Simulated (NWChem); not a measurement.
System: CH₃BO₃; SMILES O=CB(O)O

The following NWChem deck was run.

```
start job
memory heap 200 mb stack 900 mb global 1100 mb
geometry units angstroms noautosym nocenter noautoz
  O      0.138578    -1.881741     0.000000
  C     -0.638637    -0.948518     0.000000
  B     -0.027059     0.540753     0.000000
  O      1.320202     0.622206     0.000000
  O     -0.837573     1.619546     0.000000
  H     -1.742702    -1.143171     0.000000
  H      1.674945    -0.281863     0.000000
  H     -0.348139     2.450782     0.000000
end
basis spherical
  O library 6-31g*
  C library 6-31g*
  B library 6-31g*
  H library 6-31g*
end
dft
  xc b3lyp
  iterations 150
end
property
  shielding
end
task dft property
```

Coordinates come from a PBE0/def2-SVP optimisation. B3LYP is NWChem's, with the RPA form of VWN correlation.

GIAO values for the isolated, static molecule; σ is the absolute isotropic shielding, δ = σ(reference) − σ with the isolated reference molecule computed at the same levels (13C: tetramethylsilane, 1H: tetramethylsilane, 17O: water).

Atoms are numbered as in the input.

Give the results of this calculation. (B3LYP/6-31G* (spherical d), GIAO.) Quantities: δ O1 (ppm); δ C2 (ppm); δ O4 (ppm); δ O5 (ppm); δ H6 (ppm); δ H7 (ppm); δ H8 (ppm).


```
Item        Result
----------  ------
δ O1 (ppm)   762.0
δ C2 (ppm)   215.9
δ O4 (ppm)    91.4
δ O5 (ppm)    81.1
δ H6 (ppm)   10.97
δ H7 (ppm)    5.18
δ H8 (ppm)    3.71
```
